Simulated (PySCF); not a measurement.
Gas-phase reaction: 3 GaH3.NH3 + C6H6 + 3 CH4 ⇌ 3 Ga(CH3)3.NH3

Computed with PySCF and rigid-rotor harmonic-oscillator thermochemistry at 1 bar. † marks an energy on the PBE0/def2-TZVP geometry and frequencies; other levels use their own. MP2 freezes the core. 6-31G* has spherical d functions here. All species are closed-shell singlets. B3LYP is the form with VWN-RPA correlation. Ga: all electrons, no relativistic terms. Adducts (GaH3.NH3, Ga(CH3)3.NH3) have no counterpoise correction, and HF, PBE, BLYP, B3LYP and PBE0 lack dispersion. GaH3.NH3: computed as isolated molecules; such fragments, hydroxides, amides, oligomers or adducts are transient or little studied in the gas. MP2 isn't extrapolated to the basis-set limit.

MP2/def2-SVP† gives ΔH°(298 K) = -220 kJ.

Task: What do B3LYP/def2-TZVP†, PBE0/def2-TZVP, B3LYP/6-31G* give?

Result: B3LYP/def2-TZVP†: -173 kJ; PBE0/def2-TZVP: -247 kJ; B3LYP/6-31G*: -154 kJ. For scale, ΔH°(298 K) is -220 kJ at this level, -264 kJ at ωB97M-V/def2-TZVP†, and runs from -318 to 155 kJ over the 18 levels computed.
